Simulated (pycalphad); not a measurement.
Computed with pycalphad from the COST 507 light-alloy database (1999), at 1 atm. These are 1990s assessments: newer ones move some temperatures and phases. Phase fractions are per mole of atoms. Diffusion is slow at the low end, where real alloys seldom reach equilibrium.

Question: Give the equilibrium state of Mg-2.29Al-2.54Li (at.%) at 450 K.

Answer: hcp, fraction 0.968, with 0.73 Al, 1.0 Li at.%; ALLI, fraction 0.032, with 50.0 Al, 49.6 Li at.%.

Question: Give the equilibrium state of Mg-2.29Al-2.54Li (at.%) at 900 K.

Answer: liquid, fraction 0.654, with 3.0 Al, 2.8 Li at.%; hcp, fraction 0.346, with 0.89 Al, 2.0 Li at.%.

Database names, with the compositions (at.%) that they take in these runs: ALLI: Al 50 Li 49 Mg 0.
